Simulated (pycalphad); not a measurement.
Phase fractions of Zn-10.75Al (wt.%)

Source of the numbers: pycalphad with the COST 507 light-alloy database (1999); pressure 1 atm. The data set is of 1999 and partly superseded. Phase fractions are per mole of atoms.

| T (K) | LIQUID | FCC_A1 | HCP_ZN |
|---|---|---|---|
| 730 | 1.000 | - | - |
| 690 | 0.855 | 0.145 | - |
| 650 | - | 0.656 | 0.344 |
| 610 | - | 0.616 | 0.384 |
| 570 | - | 0.567 | 0.433 |
| 530 | - | 0.243 | 0.757 |
| 490 | - | 0.236 | 0.764 |
| 450 | - | 0.233 | 0.767 |
| 410 | - | 0.231 | 0.769 |
| 370 | - | 0.229 | 0.771 |

FCC_A1 is fcc; HCP_ZN is hcp (Zn).
